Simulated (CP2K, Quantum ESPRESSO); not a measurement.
A CP2K input for a self-consistent single point of LaIn (Cm, 2 atoms in the cell) (DFT PBEsol, GPW, DZVP-MOLOPT-SR-GTH basis, GTH-PBE potentials (GTH_POTENTIALS)):

```
&GLOBAL
  PROJECT scf
  RUN_TYPE ENERGY_FORCE
  PRINT_LEVEL MEDIUM
&END GLOBAL
&FORCE_EVAL
  METHOD Quickstep
  STRESS_TENSOR ANALYTICAL
  &DFT
    BASIS_SET_FILE_NAME BASIS_MOLOPT
    BASIS_SET_FILE_NAME BASIS_MOLOPT_UCL
    POTENTIAL_FILE_NAME GTH_POTENTIALS
    &QS
      METHOD GPW
      EPS_DEFAULT 1E-10
    &END QS
    &MGRID
      CUTOFF 500
      REL_CUTOFF 40
      NGRIDS 5
    &END MGRID
    &SCF
      SCF_GUESS ATOMIC
      EPS_SCF 1E-7
      MAX_SCF 100
      ADDED_MOS 5
      &DIAGONALIZATION
        ALGORITHM STANDARD
      &END DIAGONALIZATION
      &MIXING
        METHOD BROYDEN_MIXING
        ALPHA 0.3
        NBUFFER 12
      &END MIXING
      &SMEAR ON
        METHOD FERMI_DIRAC
        ELECTRONIC_TEMPERATURE [K] 1160.45
      &END SMEAR
    &END SCF
    &KPOINTS
      SCHEME MONKHORST-PACK 6 6 6
      GAMMA_CENTERED T
    &END KPOINTS
    &XC
      &XC_FUNCTIONAL
        &PBE
          PARAMETRIZATION PBESOL
        &END PBE
      &END XC_FUNCTIONAL
    &END XC
    &PRINT
      &MO
        EIGENVALUES T
        OCCUPATION_NUMBERS T
        NDIGITS 8
        FILENAME mo
        &EACH
          QS_SCF 0
        &END EACH
        ADD_LAST NUMERIC
      &END MO
      &MULLIKEN ON
      &END MULLIKEN
    &END PRINT
  &END DFT
  &SUBSYS
    &CELL
      ABC 3.95408000 3.95408000 3.95408000
      ALPHA_BETA_GAMMA 90.00000000 90.00000000 90.00000000
      PERIODIC XYZ
    &END CELL
    &COORD
      SCALED
      La       0.50280000     0.49723700     0.50459600
      In      -0.00280000     0.00276300    -0.00459600
    &END COORD
    &KIND La
      BASIS_SET DZVP-MOLOPT-SR-GTH-q11
      POTENTIAL GTH-PBE-q11
    &END KIND
    &KIND In
      BASIS_SET DZVP-MOLOPT-SR-GTH-q13
      POTENTIAL GTH-PBE-q13
    &END KIND
  &END SUBSYS
  &PRINT
    &FORCES ON
    &END FORCES
    &STRESS_TENSOR ON
    &END STRESS_TENSOR
  &END PRINT
&END FORCE_EVAL
```

**Question.** Translate this input to Quantum ESPRESSO.

**Answer.** One input that does it (others would too):

```fortran
&control
  calculation = 'scf',
  prefix = 'run',
  outdir = './tmp',
  pseudo_dir = './',
  tprnfor = .true.,
  tstress = .true.,
/
&system
  ibrav = 0,
  nat = 2,
  ntyp = 2,
  ecutwfc = 40,
  ecutrho = 200,
  occupations = 'smearing',
  smearing = 'fermi-dirac',
  degauss = 0.0073499,
/
&electrons
  conv_thr = 1.0d-10,
  mixing_beta = 0.4,
/
ATOMIC_SPECIES
La   138.9055  la_pbesol_v1.uspp.F.UPF
In   114.8180  in_pbesol_v1.4.uspp.F.UPF
ATOMIC_POSITIONS crystal
La    0.5028000000    0.4972370000    0.5045960000
In   -0.0028000000    0.0027630000   -0.0045960000
K_POINTS automatic
6 6 6  0 0 0
CELL_PARAMETERS bohr
   7.4721282749     0.0000000000     0.0000000000
   0.0000000000     7.4721282749     0.0000000000
   0.0000000000     0.0000000000     7.4721282749
```

Basis settings and potentials, where a program has them, do not carry over. This input uses DFT, PBEsol, plane waves, GBRV 1.5 ultrasoft (PBESOL) pseudopotentials.

The starting cell comes from a database of computed structures (which also holds hypothetical and non-ambient phases and stackings), without a prior relaxation at this level. Its atoms were displaced at random from the sites of space group no. 221.
